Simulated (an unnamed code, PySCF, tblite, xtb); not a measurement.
Breaking a bond: C₂H₃F, SMILES C=CF, singlet. The C2–F6 bond (C2 also carries C, H; F6 carries nothing else) is pulled apart rigidly from the PBE0/def2-TZVP optimised geometry.

Levels of theory: GFN1-xTB (xtb); RKS-BP86/6-31G* = restricted BP86/6-31G*, spherical d run with PySCF; GFN2-xTB, 300 K electronic temperature (tblite); MRCISD+Q = FIC MRCISD+Q on CASSCF(2,2)/cc-pVTZ, frozen core (unnamed code).

Energies relative to the lowest point of each curve near equilibrium, in kcal/mol; the last columns give the difference from MRCISD+Q:

```csv
R / Å,GFN1-xTB,RKS-BP86/6-31G*,GFN2-xTB,MRCISD+Q,GFN1-xTB − MRCISD+Q,RKS-BP86/6-31G* − MRCISD+Q,GFN2-xTB − MRCISD+Q
1.06,64.8,78.6,68.8,71.9,-7.1,6.7,-3.1
1.13,29.5,38.5,32.0,34.2,-4.7,4.3,-2.2
1.20,10.5,15.6,11.9,13.0,-2.5,2.6,-1.1
1.25,3.5,6.5,4.4,4.9,-1.3,1.6,-0.5
1.31,0.2,1.1,0.4,0.5,-0.3,0.6,-0.1
1.34,0.0,0.1,0.0,0.0,0.0,0.1,0.0
1.36,0.3,0.0,0.2,0.2,0.2,-0.2,0.0
1.44,4.3,2.6,3.4,3.8,0.5,-1.2,-0.4
1.48,7.5,5.3,6.2,7.0,0.6,-1.7,-0.7
1.55,14.3,11.4,12.3,13.9,0.4,-2.5,-1.6
1.65,25.7,22.1,22.2,25.6,0.1,-3.5,-3.4
1.82,46.3,41.9,40.1,46.8,-0.5,-5.0,-6.8
1.99,65.8,60.9,56.8,66.9,-1.1,-6.0,-10.1
2.21,86.9,82.4,75.2,88.5,-1.6,-6.1,-13.3
2.40,100.8,97.6,87.4,102.2,-1.5,-4.6,-14.8
2.72,116.1,117.1,101.1,115.4,0.7,1.7,-14.3
2.89,121.1,—,105.5,118.9,2.2,—,-13.3
3.28,127.5,—,—,122.4,5.0,—,—
3.65,—,—,—,123.4,—,—,—
4.00,—,—,—,123.8,—,—,—
4.65,—,—,—,124.0,—,—,—
```

GFN1-xTB is furthest from MRCISD+Q at 1.06 (-7.1 kcal/mol, below); its mean absolute difference over the points is 1.7 kcal/mol.

RKS-BP86/6-31G* is furthest from MRCISD+Q at 1.06 (6.7 kcal/mol, above); its mean absolute difference over the points is 3.0 kcal/mol.

GFN2-xTB is furthest from MRCISD+Q at 2.40 (-14.8 kcal/mol, below); its mean absolute difference over the points is 5.0 kcal/mol.

A dash means that the run gave no value there, or that the column was ended at a point which the program doubted or which failed a test of continuity chosen for this set; such a test can also cut sound points.

The restricted form behind RKS-BP86/6-31G* keeps the bonding electrons paired and can't separate into open-shell fragments.
